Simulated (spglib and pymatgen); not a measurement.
**NbRh3: one structure**

Space group P6₃/mmc (No. 194); a = b = 5.5236 Å, c = 4.4194 Å, α = β = 90.00°, γ = 120.00°

```csv
atom,site,symmetry,x,y,z
Nb,2d,-6m2,0.6667,0.3333,0.2500
Rh,6h,mm2,0.1637,0.3274,0.2500
```

### Question
Which lines does a powder of this crystal give with neutron radiation (λ = 1.5401 Å)?

### Answer
Simulated powder pattern, neutron, λ = 1.5401 Å (kinematic, ideal powder, no thermal factors, coherent scattering alone; the 30 strongest lines at most, above 1 %, up to 2θ = 90°):

```
2θ (°)  I/Imax (%)         hkl
------  ----------  ----------
37.56           21  (2 0 -2 0)
40.79           24      (0002)
42.95          100  (2 0 -2 1)
56.65           21  (2 0 -2 2)
67.79           32  (2 2 -4 0)
75.75           42  (2 0 -2 3)
80.17          6.5  (4 0 -4 0)
82.23           51  (2 2 -4 2)
83.68           37  (4 0 -4 1)
88.37          8.0      (0004)
```

Structure: Materials Project mp-1186230, relaxed with DFT. Worked out with spglib and pymatgen to 0.01 Å.
